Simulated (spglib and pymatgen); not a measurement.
## LaYbSe3: one structure

```cif
data_La4Se12Yb4
_chemical_formula_sum 'La4 Yb4 Se12'
_space_group_name_H-M_alt 'Cmcm'
_space_group_IT_number 63
_space_group_name_Hall '-C 2c 2'
_cell_length_a 4.20440
_cell_length_b 14.56147
_cell_length_c 9.30071
_cell_angle_alpha 90.000
_cell_angle_beta 90.000
_cell_angle_gamma 90.000
loop_
_space_group_symop_operation_xyz
  'x, y, z'
  '-x, -y, -z'
  '-x, -y, z+1/2'
  'x, y, -z+1/2'
  'x, -y, -z'
  '-x, y, z'
  '-x, y, -z+1/2'
  'x, -y, z+1/2'
  'x+1/2, y+1/2, z'
  '-x+1/2, -y+1/2, -z'
  '-x+1/2, -y+1/2, z+1/2'
  'x+1/2, y+1/2, -z+1/2'
  'x+1/2, -y+1/2, -z'
  '-x+1/2, y+1/2, z'
  '-x+1/2, y+1/2, -z+1/2'
  'x+1/2, -y+1/2, z+1/2'
loop_
_atom_site_label
_atom_site_type_symbol
_atom_site_symmetry_multiplicity
_atom_site_Wyckoff_symbol
_atom_site_fract_x
_atom_site_fract_y
_atom_site_fract_z
_atom_site_occupancy
La1 La 4 c 0.00000 0.25022 0.75000 1
Yb1 Yb 4 a 0.00000 0.00000 0.00000 1
Se1 Se 4 c 0.00000 0.10828 0.25000 1
Se2 Se 8 f 0.00000 0.36109 0.07779 1
```

Q: Compute the powder pattern for Cu Kα radiation (λ = 1.54184 Å).

A: Simulated powder pattern, Cu Kα, λ = 1.54184 Å (kinematic, ideal powder, no thermal factors, no anomalous dispersion; the 30 strongest lines at most, above 1 %, up to 2θ = 90°):

| 2θ (°) | d (Å) | I/Imax (%) | hkl |
|---|---|---|---|
| 22.00 | 4.039 | 24 | (110) |
| 22.69 | 3.919 | 100 | (022) |
| 28.08 | 3.178 | 60 | (130) |
| 29.71 | 3.007 | 81 | (131) |
| 31.36 | 2.852 | 33 | (023) |
| 34.17 | 2.624 | 78 | (132) |
| 36.54 | 2.459 | 33 | (113) |
| 37.57 | 2.394 | 8.5 | (150) |
| 38.73 | 2.325 | 18 | (004) |
| 38.84 | 2.318 | 33 | (151) |
| 40.66 | 2.219 | 9.2 | (133) |
| 41.99 | 2.152 | 43 | (062) |
| 42.47 | 2.129 | 42 | (152) |
| 43.03 | 2.102 | 37 | (200) |
| 44.98 | 2.015 | 34 | (114) |
| 46.33 | 1.960 | 17 | (044) |
| 49.18 | 1.853 | 26 | (222) |
| 50.12 | 1.820 | 19 | (080) |
| 54.20 | 1.692 | 14 | (223) |
| 57.40 | 1.605 | 14 | (135) |
| 59.26 | 1.559 | 11 | (204) |
| 61.12 | 1.516 | 9.0 | (026) |
| 61.69 | 1.504 | 27 | (262) |
| 63.31 | 1.469 | 9.7 | (155) |
| 64.01 | 1.455 | 8.9 | (174) |
| 65.07 | 1.433 | 13 | (244) |
| 68.14 | 1.376 | 15 | (280) |
| 69.21 | 1.358 | 11 | (193) |
| 73.18 | 1.293 | 8.7 | (332) |
| 77.65 | 1.230 | 9.1 | (226) |

Coordinates from mp-11784 of the Materials Project (computed, not measured). By spglib and pymatgen, symprec 0.01 Å.
